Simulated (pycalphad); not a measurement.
## Effect of Al content in Ti-Al

CALPHAD calculation (pycalphad, COST 507 light-alloy database (1999)), 1 atm. The database dates from 1999; later assessments differ in places, in temperatures and in the compounds included. Amounts are mole fractions of atoms. Diffusion is slow at the low end, where real alloys seldom reach equilibrium.

| alloy | liquidus (K) | first solid | solidus (K) | phases at 650 K |
|---|---|---|---|---|
| Ti-1.783Al (wt.%) | 1952 | BCC_A2 | 1950 | HCP_A3 1.00 |
| Ti-5.513Al (wt.%) | 1973 | BCC_A2 | 1969 | HCP_A3 1.00 |
| Ti-7.452Al (wt.%) | 1980 | BCC_A2 | 1978 | HCP_A3 0.77, ALM_D019 0.23 |
| Ti-11.51Al (wt.%) | 1988 | BCC_A2 | 1988 | ALM_D019 0.73, HCP_A3 0.27 |
| Ti-25.27Al (wt.%) | 1930 | BCC_A2 | 1892 | ALM_D019 0.73, ALTI 0.27 |
| Ti-36.05Al (wt.%) | 1790 | BCC_A2 | 1720 | ALTI 1.00 |

Database names, with the compositions (at.%) that they take in these runs: ALM_D019: Ti 62-79 Al 21-38; ALTI: Al 49-54 Ti 46-51. BCC_A2 is bcc; HCP_A3 is hcp.
